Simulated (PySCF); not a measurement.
Gas-phase reaction: 2 Si(OH)4 ⇌ Si2O(OH)6 + H2O

Computed with PySCF (xtb for GFN2) and rigid-rotor harmonic-oscillator thermochemistry at 1 bar. † marks an energy on the PBE0/def2-TZVP geometry and frequencies; other levels use their own. MP2 freezes the core. 6-31G* has spherical d functions here. All species are closed-shell singlets. B3LYP is the form with VWN-RPA correlation. No R ln 2 is added for the mirror-image form of Si2O(OH)6. Si2O(OH)6: computed as isolated molecules; such fragments, hydroxides, amides, oligomers or adducts are transient or little studied in the gas. MP2 isn't extrapolated to the basis-set limit; its ΔH°(298 K) is -31.8 kJ in def2-SVP and -24.7 kJ in def2-TZVPP. The harmonic model lacks anharmonicity and excited electronic states, which grow with temperature; levels with a mode under 35 cm⁻¹ are left out. Internal rotation in Si(OH)4, Si2O(OH)6 is treated as a harmonic vibration of one conformer, which makes the entropy rough.

```tsv
level	ΔE electronic, kJ	ΔH°(298 K), kJ	ΔS°(298 K), J/K	ΔG°(1800 K), kJ
B3LYP/6-31G*	-22	-20	-24	26
B3LYP/def2-TZVP†	-14	-13	-18	21
GFN2-xTB	-25	-26	-12	-6
HF/6-31G*	-24	-22	-14	2
MP2/def2-TZVPP†	-26	-25	-18	9
PBE/def2-TZVP†	-16	-14	-18	20
PBE0/def2-SVP†	-23	-22	-18	12
r2SCAN/def2-TZVP†	-22	-20	-18	14
LDA/def2-TZVP†	-25	-23	-18	11
ωB97M-V/def2-TZVP†	-26	-24	-18	9
ωB97X-V/def2-TZVP†	-25	-24	-18	10
```
ΔH° is lowest at GFN2-xTB and highest at B3LYP/def2-TZVP†. No reference value is set beside these.
